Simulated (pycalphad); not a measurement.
**Effect of Zn content in Sn-Al-Zn**

Source of the numbers: pycalphad with the COST 507 light-alloy database (1999); pressure 1 atm. The data set is of 1999 and partly superseded. Phase fractions are per mole of atoms.

One of these alloys has its liquidus at 585 °C, its solidus at 207 °C, and holds fcc 0.75, bct (Sn) 0.23, hcp (Zn) 0.02 at 77 °C. Which?
A. Sn-73.8Al-11.5Zn (at.%)
B. Sn-73.8Al-8.63Zn (at.%)
C. Sn-73.8Al-2.88Zn (at.%)

C, Sn-73.8Al-2.88Zn (at.%). The others: Sn-73.8Al-8.63Zn (at.%), liquidus 576, solidus 198; Sn-73.8Al-11.5Zn (at.%), liquidus 573, solidus 198
